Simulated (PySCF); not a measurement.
Gas-phase reaction: SiH3I + 2 HI → SiHI3 + 2 H2

Method: PySCF energies plus ideal-gas RRHO corrections (1 bar). 'Table' is the NASA 1993 thermochemical table (part measured, part estimated). † marks an energy on the PBE0/def2-TZVP geometry and frequencies. MP2 and CCSD(T) freeze the core. All species are closed-shell singlets. B3LYP is the form with VWN-RPA correlation. I: scalar-relativistic def2 core potential, no spin-orbit coupling. MP2 isn't extrapolated to the basis-set limit; its ΔH°(298 K) is -108.3 kJ in def2-SVP and -148.9 kJ in def2-TZVPP. CCSD(T) isn't extrapolated to the basis-set limit; its ΔH°(298 K) is -81.5 kJ in def2-SVP and -112.8 kJ in def2-TZVPP. The harmonic model lacks anharmonicity and excited electronic states, which grow with temperature; levels with a mode under 35 cm⁻¹ are left out. Soft modes under 120 cm⁻¹ make the harmonic entropy rough for SiHI3. The table's entry may be an old estimate for SiH3I, SiHI3 (not checked at source).

| level | ΔH°(298 K), kJ | minus table | ΔG°(2500 K), kJ |
|---|---|---|---|
| table | -125.1 | - | -53.4 |
| B3LYP/def2-TZVP† | -100.8 | 24.3 | -31.4 |
| CCSD(T)/def2-TZVPP† | -112.8 | 12.3 | -43.3 |
| MP2/def2-SVP† | -108.3 | 16.8 | -38.8 |
| MP2/def2-TZVPP† | -148.9 | -23.8 | -79.4 |
| PBE/def2-TZVP† | -127.0 | -1.9 | -57.5 |
| PBE0/def2-QZVP† | -118.9 | 6.2 | -49.5 |
| PBE0/def2-SVP† | -99.7 | 25.4 | -30.2 |
| r2SCAN/def2-TZVP† | -135.4 | -10.3 | -66.0 |
| LDA/def2-TZVP† | -127.6 | -2.5 | -58.1 |
| ωB97M-V/def2-TZVP† | -124.4 | 0.7 | -55.0 |
| ωB97X-V/def2-TZVP† | -118.9 | 6.2 | -49.4 |
